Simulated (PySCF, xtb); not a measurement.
Series formyl-X, proton added: substituent effects on one reactive site. Isolated molecules, 0 K electronic values unless said otherwise. One relaxed conformer stands for each flexible species; it need not be the lowest. The site is fixed along the series; a substituent can offer a better one. Strings in code marks are SMILES.

Quantity: proton affinity at 298 K, in eV. Thermal and zero-point terms are GFN2-xTB rigid-rotor harmonic values (xtb).

Level 1: B3LYP/6-311+G** // TPSSh-D3(BJ)/def2-TZVP (PySCF)
Level 2: PBE/6-31G* // TPSSh-D3(BJ)/def2-TZVP (PySCF)
Level 3: frozen-core MP2/6-31G* // TPSSh-D3(BJ)/def2-TZVP (PySCF)
Level 4: HF/STO-3G // TPSSh-D3(BJ)/def2-TZVP (PySCF)

```
species                                                                           level 1  level 2  level 3  level 4
--------------------------------------------------------------------------------  -------  -------  -------  -------
X = dimethylamino, proton added: `CN(/C=[O+]/[H])C` (C–N–C–O torsion 0°)             9.17     9.15     9.10    11.65
X = mercapto, proton added: `[H]/[O+]=C\S` (O–C–S–H torsion 0°)                      7.81     7.82     7.68    10.18
X = hydroxy, proton added: `[H]/[O+]=C\O` (H–O–C–O torsion 0°)                       7.47     7.59     7.39     9.79
X = amino, proton added: `[H]/[O+]=C/N`                                              8.63     8.72     8.62    11.12
X = H, proton added: `[OH+]=C`                                                       7.38     7.38     7.29     9.30
X = formyl, proton added: `C(=[O+]/[H])/C=O` (O–C–C–O torsion 180°)                  7.06     7.17     6.94     9.39
X = borono, proton added: `[H]/[O+]=C\B(O)O`                                         7.50     7.64     7.28     9.72
X = vinyl, proton added: `[H]/[O+]=C/C=C` (C–C–C–O torsion 180°)                     8.42     8.47     8.23    10.49
X = siloxy, proton added: `[H]/[O+]=C/O[SiH3]` (O–C–O–Si torsion 0°)                 8.23     8.18     8.02    11.10
X = methyl, proton added: `C(=[O+]/[H])/C`                                           8.04     8.10     7.87     9.96
X = methoxy, proton added: `[H]/[O+]=C\OC` (C–O–C–O torsion 0°)                      7.93     8.00     7.82    10.17
X = methylsulfinyl, proton added: `[H]/[O+]=C/[S@@](C)=O` (O–S–C–O torsion 165°)     7.36     7.63     7.18     8.93
```
